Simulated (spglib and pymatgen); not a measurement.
```
Gd2Mo2C3
1.0
    5.95162    -1.68100     0.00000
    5.95162     1.68100     0.00000
   -2.29714     0.00000     5.28968
Gd Mo C
2 2 3
Direct
  0.39160   0.39160   0.18150
  0.60840   0.60840   0.81850
  0.15800   0.15800   0.32438
  0.84200   0.84200   0.67562
  0.00000   0.00000   0.00000
  0.25030   0.25030   0.73048
  0.74970   0.74970   0.26952
```

### Question
Compute the reciprocal basis b1, b2, b3 (a_i·b_j = 2π δ_ij).

### Answer
rows in 1/Å:
```
 0.5279  -1.8689   0.2292
 0.5279   1.8689   0.2292
 0.0000   0.0000   1.1878
```

Zone volume 2.344 Å⁻³.

### Question
How many irreducible k-points remain of a Γ-centred 10×10×6 mesh, with time reversal?

### Answer
172 of 600.

Structure: Materials Project mp-12039, relaxed with DFT. Worked out with spglib and pymatgen to 0.01 Å.
